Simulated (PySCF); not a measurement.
Gas-phase reaction: BH₂F + BCl₃ + ClF = 2 HF + 2 BCl₂

Method: PySCF energies (xtb for GFN2) plus ideal-gas RRHO corrections (1 bar). † marks an energy on the PBE0/def2-TZVP geometry and frequencies; other levels use their own. Open shells (unrestricted): BCl₂ (multiplicity 2); the rest are closed-shell singlets. GFN2 has no spin-polarisation term. BH₂F: computed as isolated molecules; such fragments, hydroxides, amides, oligomers or adducts are transient or little studied in the gas. The harmonic model lacks anharmonicity and excited electronic states, which grow with temperature; levels with a mode under 35 cm⁻¹ are left out.

ΔH° and ΔS° at 298 K: BLYP/def2-TZVP† 181 kJ, 158 J/K; GFN2-xTB 383 kJ, 153 J/K; M06-2X/def2-TZVP† 175 kJ, 158 J/K.

### Question
With the heat capacities included, give log10 K (1 bar) at 500, 800, 1000, 1400, 2500 K from BLYP/def2-TZVP†, GFN2-xTB, M06-2X/def2-TZVP†.

### Answer
```csv
T (K),BLYP/def2-TZVP†,GFN2-xTB,M06-2X/def2-TZVP†
500,-10.6,-32.0,-9.9
800,-3.4,-16.9,-3.0
1000,-1.0,-11.9,-0.7
1400,1.7,-6.3,1.9
2500,4.5,-0.2,4.6
```
